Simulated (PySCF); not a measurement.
CH7FN2Si2. Atoms are numbered in the order given.

```xyz
13

N      1.7442    -1.7580    -0.2137
Si     0.1754    -1.1128    -0.5173
N     -0.8563    -0.9792     0.8862
C     -1.3148     0.4027     1.1145
Si    -0.4177     1.1605    -0.4014
F      0.7372     2.2452     0.0289
H      2.2086    -2.3658    -0.8796
H      2.3947    -1.3292     0.4362
H     -0.3171    -1.9484    -1.6565
H     -1.1707    -1.7027     1.5280
H     -0.9709     0.8269     2.0775
H     -2.4153     0.5153     1.0750
H     -1.2982     1.8743    -1.3731
```

The structure is a stationary point at B3LYP-D3(BJ)/def2-SVP. The structure was generated by enumeration; whether it is a known compound was not checked. One conformer was computed; it need not be the lowest.

These are CAM-B3LYP/def2-TZVP in PySCF values and carry that method's errors.

The molecule is in vacuum.

| Item | Result |
|---|---|
| total energy | -830.79454 hartree |
| highest occupied level | -8.10 eV |
| lowest empty level | 0.74 eV |
| orbital gap | 8.83 eV |
| dipole moment | 1.69 D |
| quadrupole, principal values (traceless, Buckingham form, about the centre of nuclear charge) | -8.78, 0.39, 8.39 D·Å |
| mean static polarisability | 75.6 bohr³ (11.21 Å³) |
| polarisability, principal values | 65.3, 72.8, 88.8 bohr³ |
